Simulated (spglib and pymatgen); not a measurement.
Space group P6₃cm (No. 185); a = b = 14.030 Å, c = 7.030 Å, α = β = 90.00°, γ = 120.00°

| atom | site | symmetry | x | y | z |
|---|---|---|---|---|---|
| Rb | 6c | ..m | 0.3314 | 0.3314 | 0.2954 |
| V | 4b | 3.. | 0.3333 | 0.6667 | 0.0954 |
| V | 2a | 3.m | 0.0000 | 0.0000 | 0.4998 |
| I | 6c | ..m | 0.1601 | 0.1601 | 0.7479 |
| I | 12d | 1 | 0.1736 | 0.5060 | 0.3466 |

Primitive lattice vectors (Å):
```
14.0301   0.0000   0.0000
-7.0151  12.1505   0.0000
 0.0000   0.0000   7.0298
```

**Question.** Compute the reciprocal basis b1, b2, b3 (a_i·b_j = 2π δ_ij).

**Answer.** rows in 1/Å:
```
0.4478  0.2586  0.0000
0.0000  0.5171  0.0000
0.0000  0.0000  0.8938
```

Zone volume 0.2070 Å⁻³.

**Question.** How many irreducible k-points remain of a Γ-centred 4×4×6 mesh, with time reversal?

**Answer.** 16 of 96.

The structure is the DFT-relaxed one (GGA, GGA+U or r2SCAN) of Materials Project entry mp-672346. (spglib and pymatgen; tolerance 0.01 Å.)
